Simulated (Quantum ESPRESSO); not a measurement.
Field gradients of Ba₂PCl from a PBE PAW density (pw.x of a modified build of Quantum ESPRESSO, JTH datasets) with the all-electron reconstruction of Petrilli and co-workers. The input of pw.x:

```
&CONTROL
  calculation = 'scf'
  prefix = 'x'
  pseudo_dir = './pseudo'
  outdir = './out'
  tprnfor = .true.
/
&SYSTEM
  ibrav = 0
  nat = 4
  ntyp = 3
  ecutwfc = 50
  ecutrho = 200
  occupations = 'fixed'
  nbnd = 20
/
&ELECTRONS
  conv_thr = 1e-11
/
ATOMIC_SPECIES
Ba 137.327 Ba.GGA_PBE-JTH.UPF
P 30.974 P.GGA_PBE-JTH.UPF
Cl 35.450 Cl.GGA_PBE-JTH.UPF
CELL_PARAMETERS angstrom
    2.340590043369     1.351340291602     7.575330000000
   -2.340590043369     1.351340291602     7.575330000000
   -0.000000000000    -2.702680583203     7.575330000000
ATOMIC_POSITIONS crystal
Ba     0.758596000000     0.758596000000     0.758596000000
Ba     0.241404000000     0.241404000000     0.241404000000
P      0.500000000000     0.500000000000     0.500000000000
Cl    -0.000000000000    -0.000000000000    -0.000000000000
K_POINTS automatic
6 6 6 0 0 0
```
The cell comes from the Materials Project (a computed structure). It is Ba2PCl in R-3m; whether this form has been observed was not checked. Stability against distortions was not tested.

Vzz is the sum of three terms, each taken along its main axis: the smooth valence density, the ions (nucleus and frozen core) with the augmentation charges of all other spheres, and the all-electron minus smooth density in the atom's own sphere. The split hangs on the datasets.  Cores are frozen. Against all-electron runs on small test molecules, this scheme's |Vzz| missed by −3 to −9 % on Cl. Ba, P had no test against all-electron runs. Spin–orbit coupling is left out, a limit on Ba.

```
site             smooth valence density  ions and other spheres  own sphere  Vzz (a.u.)
---------------  ----------------------  ----------------------  ----------  ----------
Ba (atoms 1, 2)                   0.005                   0.000  (withheld)  (withheld)
P (atom 3)                        0.047                  -0.041  (withheld)  (withheld)
Cl (atom 4)                      -0.034                   0.027  (withheld)  (withheld)
```

Task: Some entries are withheld; supply them.

Result: 
- Ba (atoms 1, 2), own sphere: 0.490
- Ba (atoms 1, 2), Vzz (a.u.): 0.496
- P (atom 3), own sphere: 0.091
- P (atom 3), Vzz (a.u.): 0.098
- Cl (atom 4), own sphere: -0.094
- Cl (atom 4), Vzz (a.u.): -0.101
